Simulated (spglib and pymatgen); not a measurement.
Space group F-43m (No. 216); a = b = c = 7.593 Å, α = β = γ = 90.00°

```json
[
 {"atom": "Ce", "site": "4d", "symmetry": "-43m", "x": "0.7500", "y": "0.7500", "z": "0.7500"},
 {"atom": "Y", "site": "4a", "symmetry": "-43m", "x": "0.0000", "y": "0.0000", "z": "0.0000"},
 {"atom": "Rh", "site": "16e", "symmetry": ".3m", "x": "0.1251", "y": "0.3749", "z": "0.1251"}
]
```

Question: Expand the sites to the full conventional cell.

Answer: 24 atoms, in fractional coordinates:

| atom | x | y | z |
|---|---|---|---|
| Ce | 0.2500 | 0.2500 | 0.7500 |
| Ce | 0.2500 | 0.7500 | 0.2500 |
| Ce | 0.7500 | 0.2500 | 0.2500 |
| Ce | 0.7500 | 0.7500 | 0.7500 |
| Y | 0.0000 | 0.0000 | 0.0000 |
| Y | 0.0000 | 0.5000 | 0.5000 |
| Y | 0.5000 | 0.0000 | 0.5000 |
| Y | 0.5000 | 0.5000 | 0.0000 |
| Rh | 0.1251 | 0.1251 | 0.3749 |
| Rh | 0.1251 | 0.3749 | 0.1251 |
| Rh | 0.1251 | 0.6251 | 0.8749 |
| Rh | 0.1251 | 0.8749 | 0.6251 |
| Rh | 0.3749 | 0.1251 | 0.1251 |
| Rh | 0.3749 | 0.3749 | 0.3749 |
| Rh | 0.3749 | 0.6251 | 0.6251 |
| Rh | 0.3749 | 0.8749 | 0.8749 |
| Rh | 0.6251 | 0.1251 | 0.8749 |
| Rh | 0.6251 | 0.3749 | 0.6251 |
| Rh | 0.6251 | 0.6251 | 0.3749 |
| Rh | 0.6251 | 0.8749 | 0.1251 |
| Rh | 0.8749 | 0.1251 | 0.6251 |
| Rh | 0.8749 | 0.3749 | 0.8749 |
| Rh | 0.8749 | 0.6251 | 0.1251 |
| Rh | 0.8749 | 0.8749 | 0.3749 |

The structure is the DFT-relaxed one (GGA, GGA+U or r2SCAN) of Materials Project entry mp-1226466. Analysis: spglib and pymatgen, 0.01 Å.
